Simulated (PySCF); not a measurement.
Isomers of C5H8. Isolated molecules, 0 K electronic values unless said otherwise. One relaxed conformer stands for each flexible species; it need not be the lowest. Strings in code marks are SMILES.

The S1–T1 gap (TDA) from two functionals at the same geometries (B3LYP-D3(BJ)/def2-TZVP), both in PySCF: PBE-D3(BJ)/def2-TZVP and B3LYP-D3(BJ)/def2-TZVP. B3LYP has the VWN-RPA correlation part, as in Gaussian. Excitations are Tamm–Dancoff values on a coarser integration grid. The basis has no diffuse functions, so Rydberg states are missing or too high.

```tsv
species	PBE-D3(BJ)/def2-TZVP (eV)	B3LYP-D3(BJ)/def2-TZVP (eV)
`CC1(C)C=C1`	1.42	1.68
`C#CC(C)C`	1.05	1.14
`C=C1C[C@@H]1C`	1.61	1.96
`CCC1C=C1` (C–C–C–C torsion 147°)	1.69	1.93
`C1CC=C1C`	2.00	2.38
`C[C@@H]1C=CC1`	2.31	2.73
`C1CC12CC2`	0.27	0.32
`CCC1=CC1` (C–C–C–C torsion 0°)	1.96	2.27
`CC1=C(C)C1`	1.55	1.87
`CC=C1CC1`	2.14	2.42
```

Over these rows, drawn at random from the members with no instability flagged (it was tested for open shells, ions and some series alone), PBE minus B3LYP-D3(BJ): mean -0.27 eV, from -0.42 eV to -0.05 eV.
